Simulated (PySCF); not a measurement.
Gas-phase reaction: 3 CH3SiHCl2 + C2H2 (acetylene) + SiHCl3 ⇌ 4 SiCl + 5 CH3Cl

Computed with PySCF and rigid-rotor harmonic-oscillator thermochemistry at 1 bar. † marks an energy on the PBE0/def2-TZVP geometry and frequencies; other levels use their own. MP2 freezes the core. 6-31G* has spherical d functions here. Open shells (unrestricted): SiCl (multiplicity 2, electronic degeneracy 4); the rest are closed-shell singlets. Spin-orbit splitting is ignored; it lowers the true energy and changes the entropy of SiCl. B3LYP is the form with VWN-RPA correlation. MP2 isn't extrapolated to the basis-set limit; its ΔH°(298 K) is 1625.1 kJ in def2-SVP and 1693.2 kJ in def2-TZVPP. The harmonic model lacks anharmonicity and excited electronic states, which grow with temperature; levels with a mode under 35 cm⁻¹ are left out. Internal rotation in CH3SiHCl2 is treated as a harmonic vibration of one conformer, which makes the entropy rough.

ΔH° and ΔS° at 298 K: B3LYP/6-31G* 1362 kJ, 622 J/K; B3LYP/def2-TZVP† 1476 kJ, 622 J/K; MP2/def2-TZVPP† 1693 kJ, 622 J/K.

Problem. With the heat capacities included, give log10 K (1 bar) at 500, 600, 1400, 2000, 2500 K from B3LYP/6-31G*, B3LYP/def2-TZVP†, MP2/def2-TZVPP†.

Solution. 
```
T (K)  B3LYP/6-31G*  B3LYP/def2-TZVP†  MP2/def2-TZVPP†
-----  ------------  ----------------  ---------------
500          -110.1            -122.1           -144.8
600           -86.7             -96.6           -115.6
1400          -21.0             -25.3            -33.4
2000           -6.8              -9.8            -15.5
2500           -0.3              -2.8             -7.3
```
